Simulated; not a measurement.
A set of cells, compared by their band gap.

Cell A: MnSe (NiAs type, P6₃/mmc), 4 atoms in the cell; this is a structure built by hand that this text hasn't matched to a measured one; spin state with PBE: moments up on 1 and down on 1 atoms, net moment 0.0 μB a cell, k-point mesh 12×12×6 on the run's own vectors.
```
CELL_PARAMETERS angstrom
      3.78580     0.00000     0.00000
     -1.89290     3.27860     0.00000
      0.00000     0.00000     6.17207
ATOMIC_POSITIONS crystal
  Mn 0.00000 0.00000 0.00000
  Mn 0.00000 0.00000 0.50000
  Se 0.33333 0.66667 0.25000
  Se 0.66667 0.33333 0.75000
```
Directions of the spins with PBE, in the order of the atoms (0 for none): + - 0 0.

Cell B: MnSe (distorted rock salt, R-3m), 4 atoms in the cell; spin state with PBE: moments up on 1 and down on 1 atoms, net moment 0.0 μB a cell, k-point mesh 10×10×10 on the run's own vectors.
```xyz
4
Lattice="-1.9111 3.3102 0.0000 -3.8223 0.0000 0.0000 -1.9111 1.1034 6.2147" Properties=species:S:1:pos:R:3 pbc="T T T"
Se    -1.9111     1.1034     1.5537
Mn    -3.8223     4.4136     6.2147
Se    -5.7334     3.3102     4.6610
Mn    -3.8223     2.2068     3.1073
```
Directions of the spins with PBE, in the order of the atoms (0 for none): 0 + 0 -.

All numbers come from an electronic-structure code, plane waves with PAW, the program's default PAW set, cutoff 500 eV. The structures are at rest with PBE; other levels are single points on them. Neutral cells; Fermi-Dirac smearing of at most 0.05 eV in the solids, energies taken to zero width. The lattices are those relaxed with PBE, so at other levels the solids can be strained. No Hubbard U is applied. No search over spin orders was made beyond those shown. Spin-orbit coupling is left out. A dispersion term ran beside these levels; it doesn't touch the electrons. Gaps are highest filled to lowest empty Kohn-Sham level on the run's k-point mesh, states of defects and surfaces included; edges off the mesh make the true gap smaller, and under 0.08 eV counts as none; a gap is called direct where the least direct separation is within 0.02 eV of it.

**Question.** Predict the band gap (eV) of each cell with r2SCAN.

**Answer.** 
| system | r2SCAN |
|---|---|
| A | 1.02 |
| B | 1.48 |

With r2SCAN the value of B exceeds that of A by 0.46 eV.
